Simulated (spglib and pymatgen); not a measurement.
## MnSbS$_{2}$Cl: a form to analyse

Space group Pnma (No. 62); a = 9.572 Å, b = 3.822 Å, c = 12.367 Å, α = 90.00°, β = 90.00°, γ = 90.00°

```csv
atom,site,symmetry,x,y,z
Mn,4c,.m.,0.4962,0.2500,0.2362
Sb,4c,.m.,0.1887,0.2500,0.9634
S,4c,.m.,0.2538,0.2500,0.3245
S,4c,.m.,0.0505,0.7500,0.1177
Cl,4c,.m.,0.0642,0.2500,0.6142
```

Question: Which lines does a powder of this crystal give with Cu Kα radiation (λ = 1.54184 Å)?

Answer: Simulated powder pattern, Cu Kα, λ = 1.54184 Å (kinematic, ideal powder, no thermal factors, no anomalous dispersion; the 30 strongest lines at most, above 1 %, up to 2θ = 90°):

```json
[
 {"2θ (°)": "11.69", "d (Å)": "7.570", "I/Imax (%)": "42", "hkl": "(101)"},
 {"2θ (°)": "14.32", "d (Å)": "6.184", "I/Imax (%)": "13", "hkl": "(002)"},
 {"2θ (°)": "17.07", "d (Å)": "5.194", "I/Imax (%)": "34", "hkl": "(102)"},
 {"2θ (°)": "23.50", "d (Å)": "3.786", "I/Imax (%)": "13", "hkl": "(103)"},
 {"2θ (°)": "23.51", "d (Å)": "3.785", "I/Imax (%)": "67", "hkl": "(202)"},
 {"2θ (°)": "26.12", "d (Å)": "3.411", "I/Imax (%)": "50", "hkl": "(111)"},
 {"2θ (°)": "28.58", "d (Å)": "3.123", "I/Imax (%)": "11", "hkl": "(203)"},
 {"2θ (°)": "28.90", "d (Å)": "3.089", "I/Imax (%)": "41", "hkl": "(301)"},
 {"2θ (°)": "29.92", "d (Å)": "2.986", "I/Imax (%)": "23", "hkl": "(210)"},
 {"2θ (°)": "31.55", "d (Å)": "2.835", "I/Imax (%)": "33", "hkl": "(302)"},
 {"2θ (°)": "31.93", "d (Å)": "2.803", "I/Imax (%)": "100", "hkl": "(013)"},
 {"2θ (°)": "33.31", "d (Å)": "2.690", "I/Imax (%)": "84", "hkl": "(113)"},
 {"2θ (°)": "33.32", "d (Å)": "2.689", "I/Imax (%)": "31", "hkl": "(212)"},
 {"2θ (°)": "35.58", "d (Å)": "2.523", "I/Imax (%)": "11", "hkl": "(303)"},
 {"2θ (°)": "37.43", "d (Å)": "2.403", "I/Imax (%)": "20", "hkl": "(311)"},
 {"2θ (°)": "44.68", "d (Å)": "2.028", "I/Imax (%)": "15", "hkl": "(410)"},
 {"2θ (°)": "44.99", "d (Å)": "2.015", "I/Imax (%)": "20", "hkl": "(106)"},
 {"2θ (°)": "45.31", "d (Å)": "2.001", "I/Imax (%)": "12", "hkl": "(411)"},
 {"2θ (°)": "47.16", "d (Å)": "1.927", "I/Imax (%)": "19", "hkl": "(412)"},
 {"2θ (°)": "47.35", "d (Å)": "1.920", "I/Imax (%)": "21", "hkl": "(314)"},
 {"2θ (°)": "47.59", "d (Å)": "1.911", "I/Imax (%)": "32", "hkl": "(020)"},
 {"2θ (°)": "47.75", "d (Å)": "1.905", "I/Imax (%)": "52", "hkl": "(215)"},
 {"2θ (°)": "48.06", "d (Å)": "1.893", "I/Imax (%)": "10.0", "hkl": "(206)"},
 {"2θ (°)": "48.09", "d (Å)": "1.892", "I/Imax (%)": "12", "hkl": "(501)"},
 {"2θ (°)": "53.74", "d (Å)": "1.706", "I/Imax (%)": "16", "hkl": "(222)+(123)"},
 {"2θ (°)": "54.09", "d (Å)": "1.695", "I/Imax (%)": "12", "hkl": "(511)"},
 {"2θ (°)": "56.64", "d (Å)": "1.625", "I/Imax (%)": "12", "hkl": "(321)"},
 {"2θ (°)": "58.22", "d (Å)": "1.585", "I/Imax (%)": "9.7", "hkl": "(322)"},
 {"2θ (°)": "67.56", "d (Å)": "1.386", "I/Imax (%)": "14", "hkl": "(126)+(613)"},
 {"2θ (°)": "85.94", "d (Å)": "1.131", "I/Imax (%)": "11", "hkl": "(617)"}
]
```

The structure is the DFT-relaxed one (GGA, GGA+U or r2SCAN) of Materials Project entry mp-555844. Analysis: spglib and pymatgen, 0.01 Å.
